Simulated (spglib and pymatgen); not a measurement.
```cif
data_Ho2Ni8P4
_chemical_formula_sum 'Ho2 Ni8 P4'
_space_group_name_H-M_alt 'P42/mnm'
_space_group_IT_number 136
_space_group_name_Hall '-P 4n 2n'
_cell_length_a 7.04718
_cell_length_b 7.04718
_cell_length_c 3.55441
_cell_angle_alpha 90.000
_cell_angle_beta 90.000
_cell_angle_gamma 90.000
loop_
_atom_site_label
_atom_site_type_symbol
_atom_site_symmetry_multiplicity
_atom_site_Wyckoff_symbol
_atom_site_fract_x
_atom_site_fract_y
_atom_site_fract_z
_atom_site_occupancy
Ho1 Ho 2 b 0.00000 0.00000 0.50000 1
Ni1 Ni 8 i 0.08409 0.33604 0.00000 1
P1 P 4 g 0.27952 0.27952 0.50000 1
```

### Question
Decompose the zone-centre vibrations into irreducible representations and say which are IR or Raman active.

### Answer
Point group 4/mmm, 14 atoms in the primitive cell, 42 modes. Γ = 3A1g + 3A2g + 3B1g + 3B2g + 3Eg + A1u + 3A2u + 3B1u + B2u + 8Eu. Acoustic: A2u + Eu. IR active: 2A2u + 7Eu. Raman active: 3A1g + 3B1g + 3B2g + 3Eg. Silent: 3A2g + A1u + 3B1u + B2u. (Labels as in phonopy's character tables, standard setting.)

Coordinates from mp-1104221 of the Materials Project (computed, not measured). Worked out with spglib and pymatgen to 0.01 Å.
